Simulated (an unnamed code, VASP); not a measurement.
# Cross-check of CuI between VASP and the unnamed code, part 2 of 2

Wanted: the spread between two codes on one cell, functional and k mesh. The cell is taken from a series of VASP runs on this material, whose earlier steps may have relaxed, scaled or displaced it; both programs get it as it stands.

VASP 6.6.1 and the unnamed code.

So far. Step 4 (Differences): The walks stopped with -0.03 GPa left in the unnamed code and 0.00 GPa in VASP; each walk ends within a tolerance, so the volume difference is uncertain by about these residues over the bulk modulus, most in soft cells.

## (5) VASP: zone-centre phonons, LDA, DFT+U

Level of this step: LDA, DFT+U (Cu d 7 eV); plane waves and PAW (I, Cu) (VASP).

Second derivatives magnify differences that forces hide, and they need a tight electronic threshold. The cell compared in this pair holds 50.57 Å³, against 50.34 Å³ for the pair before.

Input file INCAR:

```
SYSTEM = CuI
PREC = Accurate
ENCUT = 450
EDIFF = 1E-08
NELM = 100
ISMEAR = 0
SIGMA = 0.03
LREAL = .FALSE.
ALGO = Normal
GGA = CA
NBANDS = 15
LDAU = .TRUE.
LDAUTYPE = 2
LDAUL = -1 2
LDAUU = 0 7
LDAUJ = 0 0
LDAUPRINT = 1
LASPH = .TRUE.
LMAXMIX = 4
LORBIT = 11
LWAVE = .FALSE.
LCHARG = .FALSE.
KPAR = 4
IBRION = 6
NFREE = 2
POTIM = 0.015
NSW = 1
ISIF = 2
```

Input file POSCAR:

```
CuI
1.0
    0.0000000000      2.9350830940      2.9350830940
    2.9350830940      0.0000000000      2.9350830940
    2.9350830940      2.9350830940      0.0000000000
I Cu
1 1
Direct
    0.0000000000      0.0000000000      0.0000000000
    0.7500000000      0.7500000000      0.7500000000
```

Input file KPOINTS:

```
Automatic mesh
0
Gamma
10 10 10
0 0 0
```

PAW data sets: I and Cu (LDA family, release 64).

Launch:

```
$ mpirun -np 4 vasp_std
```

Numbers of over 12 decimals in the logs are rounded to 6 here.

The log of the run:

```text
[banner, memory and clock lines left out]
running    4 mpi-ranks, on    1 nodes
[...]
LDA part: xc-table for (Slater(with rela. corr.)+CA(PZ))
 , standard interpolation
 POSCAR, INCAR and KPOINTS ok, starting setup
[...]
entering main loop
       N       E                     dE             d eps       ncg     rms          rms(c)
DAV:   1     0.968736874492E+02    0.96874E+02   -0.71901E+03  1410   0.122E+03
DAV:   2     0.180364550060E+01   -0.95070E+02   -0.88918E+02  1466   0.243E+02
DAV:   3    -0.507852399568E+01   -0.68822E+01   -0.68231E+01  1838   0.723E+01
DAV:   4    -0.524752128289E+01   -0.16900E+00   -0.16889E+00  1699   0.109E+01
[...]
DAV:  12    -0.519758563337E+01   -0.12865E-07   -0.27110E-06  2156   0.241E-02    0.745E-03
DAV:  13    -0.519758564700E+01   -0.13628E-07   -0.15897E-07  1900   0.895E-03    0.352E-03
DAV:  14    -0.519758564714E+01   -0.14620E-09   -0.16671E-08  1305   0.188E-03
   1 F= -.51975856E+01 E0= -.51975856E+01  d E =-.196383E-14
[... from here on, the cycles between the ionic steps are left out ...]
   2 F= -.51971948E+01 E0= -.51971948E+01  d E =-.375857E-15
   3 F= -.51971948E+01 E0= -.51971948E+01  d E =-.375802E-15
   4 F= -.51971963E+01 E0= -.51971963E+01  d E =-.378083E-15
   5 F= -.51971963E+01 E0= -.51971963E+01  d E =-.377258E-15
 Finite differences progress:
  Degree of freedom:   2/  2
  Displacement:        2/  2
  Total:               4/  4
```

From OUTCAR (step 5):

```text
  Total        0.0048333      0.0058871      0.0058871      0.0000000     -0.0697880      0.0000000
  in kB        0.1531315      0.1865177      0.1865177      0.0000000     -2.2110584      0.0000000
  external PRESSURE =       0.1753890 kB  Pullay stress =       0.0000000 kB

 POSITION                                       TOTAL-FORCE (eV/Angst)
 -----------------------------------------------------------------------------------
      0.00000      0.00000      0.00000        -0.051835      0.000000      0.000000
      4.38762      4.40262      4.40262         0.051835     -0.000000     -0.000000
 -----------------------------------------------------------------------------------
    total drift:                               -0.000711     -0.000002     -0.000002

  FREE ENERGIE OF THE ION-ELECTRON SYSTEM (eV)
  ---------------------------------------------------
  free  energy   TOTEN  =        -5.1971963444 eV

  energy  without entropy=       -5.1971963444  energy(sigma->0) =       -5.19719634

[... 1 part as in an earlier step ...]

[... 2 further parts left out ...]
[key lines of the parts left out:]
E-fermi :   4.6469
```

## (6) the unnamed code: zone-centre phonons, LDA, DFT+U

The same cell, functional (in two slightly different forms), mesh and smearing now go to the unnamed code, which takes its cutoff from its data sets.

The cell is taken from a series of VASP runs on this material, whose earlier steps may have relaxed, scaled or displaced it; both programs get it as it stands.

Input file input.yaml:

```yaml
crystal:
  lattice:
    - [0.0, 2.935083094, 2.935083094]
    - [2.935083094, 0.0, 2.935083094]
    - [2.935083094, 2.935083094, 0.0]
  atoms:
    - { symbol: I, position: [0.0, 0.0, 0.0] }
    - { symbol: Cu, position: [0.75, 0.75, 0.75] }
hamiltonian:
  xc: lda
  pseudopotentials: { kind: paw }
  hubbard: { sites: [{ species: Cu, l: d, u_eff: 7.0 }] }
kpoints:
  mp_grid: { grid: [10, 10, 10] }
scf:
  occupations: { method: gaussian, width: 0.03 }
phonons:
  method: dfpt
  qpoints: [[0, 0, 0]]
```

Launch:

```
$ dft run input.yaml --threads 4 --pin off --max-ram 9216MiB --backend cpu --events-out ev --progress --plain --runs-dir out
```

The log of the run:

```text
I: projections on atomic orbitals take those of the free atom [Kr] 4d10 5s2 5p5, of charge +0.00 (hamiltonian.pseudopotentials.projection_atoms); the dataset's partial waves leave at most 9.4e-6 of an orbital's norm unspanned inside its sphere
[...]
ASR residual per site (eV/Å²): 2.05e-5 1.86e-7
  Γ frequencies (cm⁻¹): 0.00 0.00 0.00 165.81 165.81 165.81
  non-analytic LO–TO correction: not included (Born effective charges unavailable; polar crystals: no LO–TO splitting at Γ)
--- Phonons (arbitrary-q DFPT): 1 explicit q-point ---
  q = [0, 0, 0] (of the zone-centre solve; hermiticity 9.10e-6, symmetrization 5.97e-12): -0.00 0.00 0.00 165.81 165.81 165.81
  sum rule: each row above includes the acoustic sum rule's correction from the zone centre's row sums; it moved no ω² by more than (0.21 cm⁻¹)²
[key lines of the parts left out:]
SCF converged after 10 iterations
Free energy (F): -13911.541362 eV
Fermi energy:    9.438073 eV
```

Elapsed: 18 s, on 4 threads of Arm Neoverse V1, shared host; peak memory 1.4 GiB.

## (7) Side by side

What differs besides the data sets and the points named for the pairs above, as far as they apply: U acts on the PAW sphere in VASP and on atomic orbitals in the unnamed code, so only states and trends compare; the two LDA forms differ slightly; VASP's log shows a relativistic correction to its local exchange, the unnamed code's none; VASP uses finite displacements, the unnamed code perturbation theory. Total energies have different zeros and are not compared.

Compared:

```csv
quantity,unnamed code,VASP,difference
optical mode 1 to 3 (cm⁻¹),165.8,149.2,+11.15 %
```

Modes are paired by rising frequency and degeneracy, not by their patterns, so a pair may still set unlike modes beside each other.

## (8) Results

```
difference in volume (relaxation of cell and atoms, PBEsol with D3(BJ))                                                  : 0.11 %
r.m.s. difference of the optical zone-centre modes, each program's sorted by frequency (zone-centre phonons, LDA, DFT+U) : 17 cm⁻¹
difference in optical mode 1 to 3 (zone-centre phonons, LDA, DFT+U)                                                      : +11.2 %
```

**Reading.** The difference in volume is 0.11 % (relaxation of cell and atoms, PBEsol with D3(BJ)), within the 1.2 % picked in this series as the mark of a large difference, as far as the stopping tolerances let one tell. Among the rows given in per cent, the largest difference of the zone-centre phonons, LDA, DFT+U pair is in optical mode 1 to 3, +11.2 %. How closely two codes agree says nothing of how well the functional describes the real material.

[Lines on the potential files, build, host, timing and source positions are cut from VASP's logs without a mark.]

[Logs are printed without paths, hosts, clocks, repeated set-up lines and the standing remarks that a program may print on its own settings, such as how far it seeks lower states.]

[Hosts, paths, dates, database ids (printed as entryN), source tags and the programs' standing remarks are cut or masked in the printed files.]
